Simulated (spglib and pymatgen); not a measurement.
Film: Er2Al3Co, P6₃/mmc (No. 194), a = b = 5.4284 Å, c = 8.5603 Å, α = β = 90.00°, γ = 120.00°.

Substrate: MgO, Fm-3m (No. 225), a = b = c = 4.1940 Å, α = β = γ = 90.00°; face (110).

Task: Find a small coincidence cell for low-index faces of Er2Al3Co on MgO (110), and its misfit.

Result: One answer among several that fit: lattice matching after Zur and McGill, cells up to 250 Å², about 3 % in length and 1 % in angle, strain as put on the film; geometry alone, chemistry at the interface ignored.

```
film face  film meshes  substrate meshes  area (Å²)  side 1 (Å)  side 2 (Å)  angle (°)  strain 1 (%)  strain 2 (%)
---------  -----------  ----------------  ---------  ----------  ----------  ---------  ------------  ------------
(001)             none                 –          –           –           –          –             –             –
(100)                5                18      223.9        8.39       26.69       90.0          -2.0          -1.7
(110)                2                13      161.7       12.58       12.93       83.8          -1.0          +1.7
(101)             none                 –          –           –           –          –             –             –
```

MgO: Coordinates from mp-1265 of the Materials Project (computed, not measured).

Structure: Materials Project mp-567849, relaxed with DFT. Analysis: spglib and pymatgen, 0.01 Å.
